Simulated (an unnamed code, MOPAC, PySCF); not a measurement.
Potential energy curve for B2, triplet.

- CASSCF(6,8)/def2-SVP (unnamed code)
- AM1, unrestricted, heats of formation (MOPAC)
- UKS-B3LYP/6-31G* = unrestricted B3LYP/6-31G*, spherical d in PySCF
- FCI = full CI/def2-SVP, frozen core (unnamed code)

Energies relative to the lowest point of each curve near equilibrium, in mEh:

```csv
R / Å,"CASSCF(6,8)",AM1,UKS-B3LYP/6-31G*
1.21,142.0,40.0,117.0
1.30,73.7,20.1,56.0
1.38,36.3,14.5,24.3
1.44,18.6,15.1,10.4
1.53,4.1,1.9,1.0
1.57,1.2,0.4,0.0
1.61,0.0,0.0,0.5
1.64,0.0,0.4,1.6
1.71,2.4,3.6,6.3
1.78,7.4,9.4,12.0
1.86,15.0,18.6,15.3
```

Q: Estimate the FCI values at these points.

A: 1.21: 137.9; 1.30: 70.6; 1.38: 34.1; 1.44: 17.0; 1.53: 3.4; 1.57: 0.9; 1.61: 0.0; 1.64: 0.2; 1.71: 3.2; 1.78: 8.6; 1.86: 16.7 (mEh).

The scan ran from 1.21 to 6.49 Å; beyond the distances shown full CI changes its symmetry label. The unrestricted determinant behind UKS-B3LYP/6-31G* is spin-contaminated at 1.21 to 1.71 Å (<S²> up to 2.9, against 2.00 for a pure triplet). Also computed but left out beside FCI, since their determinant holds another spin at the minimum (<S²> over 0.7 above the pure value): UHF, UMP2, UCCSD, UCCSD(T), UKS-PBE0, UKS-CAM-B3LYP, UHF/LANL2DZ.
